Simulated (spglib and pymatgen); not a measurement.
# ZrAlFe4: one structure

```
CELL_PARAMETERS angstrom
      0.00000     3.43385     3.43385
      3.43385     0.00000     3.43385
      3.43385     3.43385     0.00000
ATOMIC_POSITIONS crystal
  Zr 0.50000 0.50000 0.50000
  Al 0.75000 0.75000 0.75000
  Fe 0.12417 0.62749 0.12417
  Fe 0.12417 0.12417 0.62749
  Fe 0.12417 0.12417 0.12417
  Fe 0.62749 0.12417 0.12417
```

Question: Give the reciprocal lattice vectors (with 2π) and the volume of the Brillouin zone.

Answer: rows in 1/Å:
```
-0.9149   0.9149   0.9149
 0.9149  -0.9149   0.9149
 0.9149   0.9149  -0.9149
```

Zone volume 3.063 Å⁻³.

Question: How many irreducible k-points remain of a Γ-centred 8×8×8 mesh, with time reversal?

Answer: 29 of 512.

Coordinates from mp-1215319 of the Materials Project (computed, not measured). By spglib and pymatgen, symprec 0.01 Å.
